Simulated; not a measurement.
# The Al2Te2 bilayer (AB) between two gates, part 3 of 3

How do the bands of the Al2Te2 bilayer (AB) follow a displacement field between two gates?

Plane-wave DFT, PBE-D3(BJ), built-in PAW.

So far, gap along the path (eV): step 3 (gated layer, displacement field 0, start network) 1.35; step 4 (displacement field 1.81 V/nm) 1.30; step 5 (displacement field -1.81 V/nm) 1.27.

### Step 6. Gated layer, displacement field 3.62 V/nm

File input.yaml:

```yaml
crystal:
  lattice:
    - [4.0628260104, 0.0, 0.0]
    - [-2.0314130052, 3.5185105362, 0.0]
    - [0.0, 0.0, 56.350016446]
  atoms:
    - { symbol: Te, position: [0.3333333333, 0.6666666667, 0.378881877] }
    - { symbol: Al, position: [0.0, 0.0, 0.4017634307] }
    - { symbol: Al, position: [0.0, 0.0, 0.4469886304] }
    - { symbol: Te, position: [0.3333333333, 0.6666666667, 0.4698366754] }
    - { symbol: Te, position: [0.6666666667, 0.3333333333, 0.5301397285] }
    - { symbol: Al, position: [0.3333333333, 0.6666666667, 0.5530134175] }
    - { symbol: Al, position: [0.3333333333, 0.6666666667, 0.5982347088] }
    - { symbol: Te, position: [0.6666666667, 0.3333333333, 0.621118123] }
  periodic: [true, true, false]
  symmetry: { detect: true }
kpoints:
  mp_grid: { grid: [24, 24, 1] }
  band_path:
    path: [[0, 0, 0], [0.5, 0, 0], [0.33333333, 0.33333333, 0], [0, 0, 0]]
    npoints: 16
hamiltonian:
  xc: pbe
  dispersion: d3bj
scf:
  occupations: { method: fermi_dirac, width: 0.02585 }
  convergence: { dr2_threshold: 1.0e-10 }
output:
  forces: true
  eigenvalues: true
  write_potential: true
  write_density: true
  volumetric_format: npy
external_charges:
  - { charge: 0, barrier: 10, axis: 3, height: 37.5, sigma: 0.25 }
  - { charge: -0.02859, axis: 3, height: 39.0, sigma: 0.33 }
  - { charge: 0, barrier: 10, axis: 3, height: 18.85, sigma: 0.25 }
  - { charge: 0.02859, axis: 3, height: 17.35, sigma: 0.33 }
```

Run with:

```sh
> dft run input.yaml --threads 4 --pin off --max-ram 6144MiB --backend cpu --events-out ev --progress --plain --runs-dir out
```

Numbers of over 12 decimals in the logs are rounded to 6 here.

The log of the run:

```text
[...]
Crystal: 8 atoms, lattice volume = 805.529 Å³
Basis set: ecut = 420 eV, 15753 PW (Γ), exchange–correlation on 60×60×768 points (8 copies of the dense FFT grid, shifted against one another)
Bands: 46, of which v1, the nominal top of the filled ones, is band 38 counted from 1 (37 counted from 0)
Symmetry: 6 space group operations
[...]
k-points: 61 of 576 (time reversal used)
[...]
--- Band table (eV; the first three rows and the last of 61) ---
  k-point 0: bands = [... 34 lower, -5.2250, -5.0310, -5.0310, -4.5115, -2.4533, -2.1935, -1.9576, -1.7794, ... 4 higher]
  k-point 1: bands = [... 34 lower, -5.2387, -5.1782, -5.0595, -4.4971, -2.3224, -2.0752, -1.8444, -1.6617, ... 4 higher]
  k-point 2: bands = [... 34 lower, -5.3354, -5.2139, -5.1402, -4.4901, -2.0450, -1.9047, -1.6128, -1.4886, ... 4 higher]
  k-point 60: bands = [... 34 lower, -6.5071, -6.4825, -5.9801, -5.9464, -3.2511, -2.9248, -1.9218, -1.6086, ... 4 higher]
[key lines of the parts left out:]
SCF converged after 16 iterations
Free energy (F): -30074.759514 eV
Fermi energy:    -3.893148 eV
```

The job ended after 92 s (4 threads of Intel Xeon Platinum 8375C at 2.90GHz (Ice Lake), shared host; peak memory 2.2 GiB).

The electronic bands at the labelled points (eV, zero at the Fermi level of the run, which the smearing sets inside the gap):

| point | band 35 | band 36 | band 37 | band 38 | band 39 | band 40 | band 41 | band 42 |
| --- | --- | --- | --- | --- | --- | --- | --- | --- |
| Γ | -1.33 | -1.14 | -1.14 | -0.62 | 1.44 | 1.70 | 1.94 | 2.11 |
| halfway | -2.02 | -1.82 | -1.41 | -0.95 | 1.07 | 1.48 | 1.81 | 2.17 |
| M | -2.53 | -2.31 | -2.16 | -2.02 | 0.57 | 0.83 | 1.17 | 1.35 |
| halfway | -2.60 | -2.46 | -2.13 | -1.96 | 0.96 | 1.37 | 1.65 | 2.12 |
| K | -2.61 | -2.59 | -2.09 | -2.05 | 0.64 | 0.97 | 1.97 | 2.28 |
| halfway | -2.50 | -2.43 | -1.43 | -1.03 | 1.63 | 2.04 | 2.43 | 2.49 |
| Γ | -1.33 | -1.14 | -1.14 | -0.62 | 1.44 | 1.70 | 1.94 | 2.11 |

The gap, the smaller of path and mesh, is 1.162 eV.

### Step 7. Gated layer, displacement field -3.62 V/nm

input.yaml: that of step 6 with these lines changed.

```diff
@@ -30,2 +30,3 @@
   eigenvalues: true
+  dos: { projected: true, e_range: [-3, 3], de: 0.01 }
   write_potential: true
@@ -33,6 +34,7 @@
   volumetric_format: npy
+  elf: true
 external_charges:
   - { charge: 0, barrier: 10, axis: 3, height: 37.5, sigma: 0.25 }
-  - { charge: -0.02859, axis: 3, height: 39.0, sigma: 0.33 }
+  - { charge: 0.02859, axis: 3, height: 39.0, sigma: 0.33 }
   - { charge: 0, barrier: 10, axis: 3, height: 18.85, sigma: 0.25 }
-  - { charge: 0.02859, axis: 3, height: 17.35, sigma: 0.33 }
+  - { charge: -0.02859, axis: 3, height: 17.35, sigma: 0.33 }
```

The log of the run:

```text
[...]
Crystal: 8 atoms, lattice volume = 805.529 Å³
Basis set: ecut = 420 eV, 15753 PW (Γ), exchange–correlation on 60×60×768 points (8 copies of the dense FFT grid, shifted against one another)
Bands: 46, of which v1, the nominal top of the filled ones, is band 38 counted from 1 (37 counted from 0)
Symmetry: 6 space group operations
[...]
k-points: 61 of 576 (time reversal used)
[...]
--- Band table (eV; the first three rows and the last of 61) ---
  k-point 0: bands = [... 34 lower, -5.2014, -5.0023, -5.0023, -4.5030, -2.4695, -2.2239, -1.9420, -1.7440, ... 4 higher]
  k-point 1: bands = [... 34 lower, -5.2304, -5.1507, -5.0309, -4.4867, -2.3401, -2.1058, -1.8280, -1.6256, ... 4 higher]
  k-point 2: bands = [... 34 lower, -5.3127, -5.2279, -5.1116, -4.4763, -2.0686, -1.9307, -1.6007, -1.4684, ... 4 higher]
  k-point 60: bands = [... 34 lower, -6.4303, -6.3892, -6.0762, -5.8855, -3.3335, -2.8268, -1.9326, -1.5712, ... 4 higher]
[key lines of the parts left out:]
SCF converged after 16 iterations
Free energy (F): -30074.757924 eV
Fermi energy:    -3.897247 eV
```

It took 96 s on 4 threads; peak memory 2.5 GiB; 6.3 min of CPU time.

The density of states has structure finer than the step of the table below, so its rows give means over 0.1 eV, whole bins alone (the curve runs from -3 to 2.55 eV). Peaks (eV: height): -2.55: 12.3, -2.50: 12.1, -2.44: 10.3, -2.22: 10.1, -2.05: 9.91, -1.33: 11.2, 2.29: 12.0.

The density of states by energy, zero at the Fermi level of the run, which the smearing sets inside the gap; means over each step:

```csv
energy (eV),density of states (states/eV a cell)
-2.9,6.59
-2.8,6.88
-2.7,7.24
-2.6,9.06
-2.5,9.40
-2.4,8.46
-2.3,7.70
-2.2,9.09
-2.1,8.79
-2.0,6.05
-1.9,6.65
-1.8,5.05
-1.7,4.20
-1.6,3.93
-1.5,3.55
-1.4,3.97
-1.3,5.07
-1.2,1.59
-1.1,1.18
-1.0,1.01
-0.9,1.03
-0.8,1.08
-0.7,1.23
-0.6,2.21
-0.5,0
-0.4,0
-0.3,0
-0.2,0
-0.1,0
0.0,0
0.1,0
0.2,0
0.3,0
0.4,0
0.5,0
0.6,1.38
0.7,1.85
0.8,2.01
0.9,3.07
1.0,3.34
1.1,3.59
1.2,4.09
1.3,4.77
1.4,4.11
1.5,4.11
1.6,4.38
1.7,4.19
1.8,4.73
1.9,5.37
2.0,5.11
2.1,4.76
2.2,5.74
2.3,8.54
2.4,5.86
2.5,5.95
```

The gap, the smaller of path and mesh, is 1.134 eV.

### Step 8. Gated layer, displacement field 5.43 V/nm

input.yaml: that of step 7 with these lines changed.

```diff
@@ -37,4 +37,4 @@
   - { charge: 0, barrier: 10, axis: 3, height: 37.5, sigma: 0.25 }
-  - { charge: 0.02859, axis: 3, height: 39.0, sigma: 0.33 }
+  - { charge: -0.042885, axis: 3, height: 39.0, sigma: 0.33 }
   - { charge: 0, barrier: 10, axis: 3, height: 18.85, sigma: 0.25 }
-  - { charge: -0.02859, axis: 3, height: 17.35, sigma: 0.33 }
+  - { charge: 0.042885, axis: 3, height: 17.35, sigma: 0.33 }
```

The log of the run:

```text
[...]
Crystal: 8 atoms, lattice volume = 805.529 Å³
Basis set: ecut = 420 eV, 15753 PW (Γ), exchange–correlation on 60×60×768 points (8 copies of the dense FFT grid, shifted against one another)
Bands: 46, of which v1, the nominal top of the filled ones, is band 38 counted from 1 (37 counted from 0)
Symmetry: 6 space group operations
[...]
k-points: 61 of 576 (time reversal used)
[...]
--- Band table (eV; the first three rows and the last of 61) ---
  k-point 0: bands = [... 34 lower, -5.1622, -4.8965, -4.8965, -4.4615, -2.5765, -2.2790, -1.8993, -1.6524, ... 4 higher]
  k-point 1: bands = [... 34 lower, -5.1912, -5.0470, -4.9253, -4.4447, -2.4483, -2.1611, -1.7857, -1.5460, ... 4 higher]
  k-point 2: bands = [... 34 lower, -5.2733, -5.2547, -5.0069, -4.4340, -2.1811, -1.9879, -1.5747, -1.4995, ... 4 higher]
  k-point 60: bands = [... 34 lower, -6.5946, -6.5637, -5.9089, -5.8277, -3.3640, -2.8389, -2.0183, -1.5858, ... 4 higher]
[key lines of the parts left out:]
SCF converged after 16 iterations
Free energy (F): -30074.715184 eV
Fermi energy:    -3.920127 eV
```

Run time: 94 s. Hardware: 4 threads; peak memory 2.5 GiB.

The electron's electrostatic potential energy less the Fermi level oscillates, so the rows of the table below give means over windows of 2 Å about each position, cut where the curve ends. Its maxima inside the range that stand out by 2 % of the span (Å: eV): 23.9: -1.23, 28.6: 1.08, 32.4: -0.623. Its minima: 21.9: -3.12, 26.0: -2.90, 30.4: -2.50, 34.5: -2.29.

Running mean over a fixed 2.8 Å (it still follows the layers) of the planar mean; beyond a gate it holds the 10 eV model barrier. Electron's electrostatic potential energy less the Fermi level against z; means over each step:

```csv
z (Å),electron's electrostatic potential energy less the Fermi level (eV)
4,12.0
6,12.0
8,12.0
10,12.0
12,12.0
14,12.0
16,12.0
18,10.1
20,2.31
22,-2.58
24,-1.66
26,-2.27
28,0.708
30,-1.53
32,-1.15
34,-1.79
36,2.16
38,11.9
40,15.8
42,15.9
44,15.9
46,15.9
48,15.9
50,15.9
52,15.9
```

The gap, the smaller of path and mesh, is 0.996 eV.

### Step 9. The series together

This step: plane-wave DFT, PBE-D3(BJ), built-in PAW; response to a displacement field between two gates.

The potential behind each gate is read from every run and counted from the uncharged case.

This step gave:

```
electrostatic distance between the gates : 7.290 Å
geometric distance between the gates     : 21.65 Å
```

Electron's potential behind the upper gate less behind the lower, less the value without field. The step of the electron's potential energy between the gates by displacement field D/eps0:

```
displacement field D/eps0 (V/nm)  step of the electron's potential energy between the gates (eV)
                           -3.62                                                           -2.64
                           -1.81                                                           -1.32
                            0.00                                                               0
                            1.81                                                            1.32
                            3.62                                                            2.64
                            5.43                                                            3.95
```

The smaller of the gaps on the path and on the k-mesh, counted as 0 under 0.03 eV. Table of gap by displacement field D/eps0:

| displacement field D/eps0 (V/nm) | gap (eV) |
| --- | --- |
| -3.62 | 1.13 |
| -1.81 | 1.27 |
| 0.00 | 1.35 |
| 1.81 | 1.30 |
| 3.62 | 1.16 |
| 5.43 | 0.996 |

By hand: 5.43 V/nm over the 21.65 Å between the sheets would give 11.75 V in vacuum; the run has 3.95 V, as over 7.28 Å.

### Step 10. A changed input

This step: plane-wave DFT, PBE-D3(BJ), built-in PAW.

An input spoilt on purpose, to show how the run answers: it repeats the earlier run at 1.81 V/nm with total_charge to 6, and scf.max_iter set to 80.

input.yaml: that of step 8 with these lines changed.

```diff
@@ -27,2 +27,3 @@
   convergence: { dr2_threshold: 1.0e-10 }
+  max_iter: 80
 output:
@@ -30,3 +31,2 @@
   eigenvalues: true
-  dos: { projected: true, e_range: [-3, 3], de: 0.01 }
   write_potential: true
@@ -34,7 +34,7 @@
   volumetric_format: npy
-  elf: true
 external_charges:
   - { charge: 0, barrier: 10, axis: 3, height: 37.5, sigma: 0.25 }
-  - { charge: -0.042885, axis: 3, height: 39.0, sigma: 0.33 }
+  - { charge: -0.014295, axis: 3, height: 39.0, sigma: 0.33 }
   - { charge: 0, barrier: 10, axis: 3, height: 18.85, sigma: 0.25 }
-  - { charge: 0.042885, axis: 3, height: 17.35, sigma: 0.33 }
+  - { charge: 0.014295, axis: 3, height: 17.35, sigma: 0.33 }
+total_charge: 6
```

The log of the run:

```text
[...]
Crystal: 8 atoms, lattice volume = 805.529 Å³
Basis set: ecut = 420 eV, 15753 PW (Γ), exchange–correlation on 60×60×768 points (8 copies of the dense FFT grid, shifted against one another)
Bands: 43, of which v1, the nominal top of the filled ones, is band 35 counted from 1 (34 counted from 0)
Symmetry: 6 space group operations
[...]
k-points: 61 of 576 (time reversal used)
[...]
SCF iter   1: F=—  HF=-31240.620541 eV  |F-HF|=—  |Δ(HF+E_count)|=         —  Δρ=9.79e-2  dr2=2.56e3  ethr=3.10e-3  ⟨swp⟩=72.4  Hψ=84931  notcnv=0  defer=270
[...]
SCF iter  35: F=-30903.452877 eV  HF=-30903.452877 eV  |F-HF|=3.20e-10  |Δ(HF+E_count)|=  1.13e-10  Δρ=3.63e-8  dr2=4.26e-11  ethr=1.00e-12  ⟨swp⟩=44.9  Hψ=63614  notcnv=0
SCF 1 converged in 35 iterations: F = -30903.452877 eV  dr2 = 4.26e-11
[...]
SCF converged after 35 iterations
Free energy (F): -30903.452877 eV
[...]
Internal energy: -30903.445352 eV  (E = F + TS)
E sigma→0 (E₀):  -30903.449114 eV
Entropy (-TS):   -0.007525 eV (-0.941 meV/atom)
Fermi energy:    275.001111 eV
[...]
--- Forces (eV/Å), atoms and charges each counted from 1 ---
  atom   1  Te    -0.00000000     0.00000000   -54.09402611
  atom   2  Al    -0.00000000    -0.00000000    -2.53859334
  atom   3  Al     0.00000000    -0.00000000     0.15391148
  atom   4  Te     0.00000000    -0.00000000     0.12410907
  atom   5  Te    -0.00000000     0.00000000    -0.12342002
  atom   6  Al     0.00000000    -0.00000000    -0.14432176
  atom   7  Al     0.00000000    -0.00000000     2.54854992
  atom   8  Te     0.00000000     0.00000000    55.15949543
  external charge   1     0.00000000     0.00000000     0.00007292
  external charge   2     0.00000000     0.00000000    -0.54414358
  external charge   3     0.00000000     0.00000000    -0.00007775
  external charge   4     0.00000000     0.00000000    -0.54155690
  max |Σ_I F_I| component, the external charges' with the atoms': 6.45e-7 eV/Å
--- Band table (eV; the first three rows and the last of 61) ---
  k-point 0: bands = [... 31 lower, 274.1352, 276.1510, 276.1510, 276.1698, 276.1698, 276.7204, 277.2585, 278.2188, ... 4 higher]
  k-point 1: bands = [... 31 lower, 274.1087, 276.0095, 276.0551, 276.1191, 276.1378, 276.8654, 277.3369, 278.2087, ... 4 higher]
  k-point 2: bands = [... 31 lower, 274.0327, 275.6835, 275.7906, 276.0300, 276.0484, 277.1253, 277.4361, 278.1952, ... 4 higher]
  k-point 60: bands = [... 31 lower, 272.8143, 273.2173, 273.2228, 274.2097, 274.2735, 276.7629, 276.8304, 277.0670, ... 4 higher]
```

The job ended after 6.3 min (4 threads; peak memory 2.1 GiB).

```csv
quantity,this run,earlier run,difference
"potential beyond the upper barrier and gate, less the barrier, from the Fermi level (eV)",231.7,4.509,227
```

It moves by +227 eV.

The fault (a charge far larger than the gates balance) shows in the results, which are not taken further.

### Step 11. The same run with other settings

An input spoilt on purpose, to show how the run answers: it repeats the earlier run at 1.81 V/nm with scf.occupations from method: fermi_dirac, width: 0.02585 to method: methfessel_paxton, width: 5.0, and scf.max_iter set to 60.

input.yaml: that of step 10 with these lines changed.

```diff
@@ -25,5 +25,5 @@
 scf:
-  occupations: { method: fermi_dirac, width: 0.02585 }
+  occupations: { method: methfessel_paxton, width: 5.0 }
   convergence: { dr2_threshold: 1.0e-10 }
-  max_iter: 80
+  max_iter: 60
 output:
@@ -39,2 +39 @@
   - { charge: 0.014295, axis: 3, height: 17.35, sigma: 0.33 }
-total_charge: 6
```

The log of the run:

```text
band count auto-derived: 251 (N_el = 76.0; filled up to band 38; 46 by the electrons, moments and atoms)
Engine: dft, x86_64-unknown-linux-gnu
Pseudopotentials: kind: paw
Pseudopotential: Te, paw, valence charge 16, recommended cutoff 420 eV (normal), Te.paw
Pseudopotential: Al, paw, valence charge 3, recommended cutoff 420 eV (normal), Al.paw
Functional definition: PBE
  parameter kappa = 0.804
  parameter beta = 0.066725
  exchange = pbe_x(kappa = kappa, mu = beta*pi^2/3)
  correlation = pbe_c(beta = beta)
Crystal: 8 atoms, lattice volume = 805.529 Å³
Basis set: ecut = 420 eV, 15753 PW (Γ), exchange–correlation on 60×60×768 points (8 copies of the dense FFT grid, shifted against one another)
Bands: 251, of which v1, the nominal top of the filled ones, is band 38 counted from 1 (37 counted from 0)
Symmetry: 6 space group operations
Space group: P3m1 (ITA 156), of the structure as read, at distance tolerance 9.3e-5 Å
k-points: 61 of 576 (time reversal used)
Non-local potential: Te, projectors of the file, l = 0: 2, l = 1: 2, l = 2: 2, l = 3: 2
Non-local potential: Al, projectors of the file, l = 0: 2, l = 1: 2, l = 2: 1
PAW form: soft (Blöchl's): semilocal exchange-correlation on the pseudo side does not see the compensation charge
PAW one-centre angular grid: Te, 590 points (default); XC on 64 Gauss nodes
PAW one-centre angular grid: Al, 110 points (default); XC on 64 Gauss nodes
Initial density: superposition of atomic densities (neutral atoms: chi_scale 0, normalization atom, screened)
Initial wavefunctions: pseudopotential atomic-orbital guess
Functional: x = pbe(κ = 0.804, μ = 0.219515), c = pbe(β = 0.066725)
SCF iter   1: F=—  HF=-30070.362815 eV  |F-HF|=—  |Δ(HF+E_count)|=         —  Δρ=1.11e-2  dr2=2.73e0  ethr=3.10e-3  ⟨swp⟩=29.2  Hψ=207375  notcnv=0
preconditioner: auto → LDOS  [metal: Δε(μ)=1.446 eV  Ē_g=26.405 eV  σ=5.000 eV  W_gap=0.24  n_scr=86 (ndim 8)  ℏωp=7.8 eV  f_vac=0.680  D(μ)=4.02/eV (n_scr^D=16)  β→1.0]
SCF iter   2: F=—  HF=-30069.956142 eV  |F-HF|=—  |Δ(HF+E_count)|=   4.07e-1  S|Δr|=    0.00e0  Δρ=4.14e-3  dr2=4.51e-1  ethr=3.10e-3  ⟨swp⟩=1.0  Hψ=17629  notcnv=0
SCF iter   3: F=—  HF=-30069.913584 eV  |F-HF|=—  |Δ(HF+E_count)|=   4.26e-2  S|Δr|=    0.00e0  Δρ=1.38e-3  dr2=4.93e-2  ethr=5.94e-4  ⟨swp⟩=1.0  Hψ=17684  notcnv=0
SCF iter   4: F=—  HF=-30069.907051 eV  |F-HF|=—  |Δ(HF+E_count)|=   6.53e-3  S|Δr|=    0.00e0  Δρ=3.34e-4  dr2=1.78e-3  ethr=6.49e-5  ⟨swp⟩=2.3  Hψ=15742  notcnv=0
SCF iter   5: F=—  HF=-30069.906983 eV  |F-HF|=—  |Δ(HF+E_count)|=   6.79e-5  S|Δr|=    0.00e0  Δρ=7.46e-5  dr2=1.10e-4  ethr=2.35e-6  ⟨swp⟩=3.1  Hψ=19069  notcnv=0
SCF iter   6: F=—  HF=-30069.906984 eV  |F-HF|=—  |Δ(HF+E_count)|=   1.03e-6  S|Δr|=    0.00e0  Δρ=3.30e-5  dr2=5.28e-6  ethr=1.44e-7  ⟨swp⟩=3.5  Hψ=22415  notcnv=0
SCF iter   7: F=—  HF=-30069.907206 eV  |F-HF|=—  |Δ(HF+E_count)|=   2.22e-4  S|Δr|=    0.00e0  Δρ=1.84e-5  dr2=2.12e-6  ethr=6.95e-9  ⟨swp⟩=4.0  Hψ=28452  notcnv=0
SCF iter   8: F=—  HF=-30069.907205 eV  |F-HF|=—  |Δ(HF+E_count)|=   1.60e-6  S|Δr|=    0.00e0  Δρ=2.77e-6  dr2=6.42e-8  ethr=2.78e-9  ⟨swp⟩=2.9  Hψ=20145  notcnv=0  defer=3
SCF iter   9: F=—  HF=-30069.907206 eV  |F-HF|=—  |Δ(HF+E_count)|=   1.11e-6  S|Δr|=    0.00e0  Δρ=1.35e-6  dr2=2.14e-8  ethr=8.45e-11  ⟨swp⟩=3.1  Hψ=26593  notcnv=0  defer=17
SCF iter  10: F=—  HF=-30069.907205 eV  |F-HF|=—  |Δ(HF+E_count)|=   5.45e-7  S|Δr|=    0.00e0  Δρ=2.83e-7  dr2=6.54e-10  ethr=2.81e-11  ⟨swp⟩=2.9  Hψ=23340  notcnv=0  defer=20
iter 11 met the thresholds in force, and the SCF goes on: an eigenvalue changes by 398.05 meV, over its tolerance of 1.00 meV (output.eigenvalues, Limitations)
SCF iter  11: F=-30069.907206 eV  HF=-30069.907206 eV  |F-HF|=1.46e-10  |Δ(HF+E_count)|=   8.23e-7  S|Δr|=    0.00e0  Δρ=7.43e-8  dr2=5.85e-11  ethr=1.00e-12  ⟨swp⟩=32.3  Hψ=181548  notcnv=0
iter 12 met the thresholds in force, and the SCF goes on: an eigenvalue changes by 398.05 meV, over its tolerance of 1.00 meV (output.eigenvalues, Limitations)
SCF iter  12: F=-30069.907206 eV  HF=-30069.907206 eV  |F-HF|=2.69e-10  |Δ(HF+E_count)|=  4.26e-10  S|Δr|=    0.00e0  Δρ=1.73e-8  dr2=3.67e-12  ethr=1.00e-12  ⟨swp⟩=11.1  Hψ=74655  notcnv=0
Mixer restart at iter 12: flushing history
SCF iter  13: F=-30069.907206 eV  HF=-30069.907206 eV  |F-HF|=8.22e-10  |Δ(HF+E_count)|=  7.28e-12  S|Δr|=    0.00e0  Δρ=3.02e-8  dr2=5.67e-10  ethr=1.00e-12  ⟨swp⟩=1.0  Hψ=12535  notcnv=0  κ⁻¹=1.0e0(r=1)
SCF iter  14: F=-30069.907206 eV  HF=-30069.907206 eV  |F-HF|=1.22e-9  |Δ(HF+E_count)|=  5.82e-11  S|Δr|=    0.00e0  Δρ=3.26e-8  dr2=1.34e-9  ethr=1.00e-12  ⟨swp⟩=1.0  Hψ=12535  notcnv=0  κ⁻¹=3.1e-2(r=2)
```

It took 10 min on 4 threads; peak memory 5.6 GiB.

Residual by cycle:

cycle, log10 residual and a bar from the least value:
```
        1        0.4 ##############################
        2       -0.3 ############################
        3       -1.3 ##########################
        5       -4.0 ###################
        6       -5.3 ################
        7       -5.7 ###############
        8       -7.2 ###########
        9       -7.7 ##########
       10       -9.2 ######
       12      -11.4 
       13       -9.2 ######
       14       -8.9 ######
```

The run was cut off at its time limit.

After 14 cycles the residual stands at 1.3e-9.

The fault put into the input: a smearing of electronvolts.

### Step 12. Results

| Quantity | Value |
| --- | --- |
| gap with uncharged gates | 1.35 eV |
| electrostatic distance between the gates | 7.29 Å |
| geometric distance between the gates | 21.7 Å |
| gap at 5.43 V/nm | 0.996 eV |

In words: The gap goes from 1.35 to 1.00 eV at 5.4 V/nm. The layers screen the field: the voltage is that of a vacuum gap 14.4 Å narrower than the real distance. The gates are charged sheets behind model barriers, not atoms. Gaps are the smaller of those on the path and on the mesh; band edges between these points would make them smaller still. Spin-orbit coupling is left out, which matters for the bands of elements this heavy.

[Logs are printed without paths, hosts, clocks, repeated set-up lines and the standing remarks that a program may print on its own settings, such as how far it seeks lower states.]

[Hosts, paths, dates, database ids (printed as entryN), source tags and the programs' standing remarks are cut or masked in the printed files.]

[Maps of the electrostatic potential energy from the program leave out the sawtooth potential of an applied field or a dipole correction, so their vacuum need not be flat; planar profiles and work functions include it.]

[The density of states shown here was stored with 400 of the rows of the run's finer table, so its peaks can read low, often by over a quarter, or be missed, and its means over a window can be off by a tenth or more.]
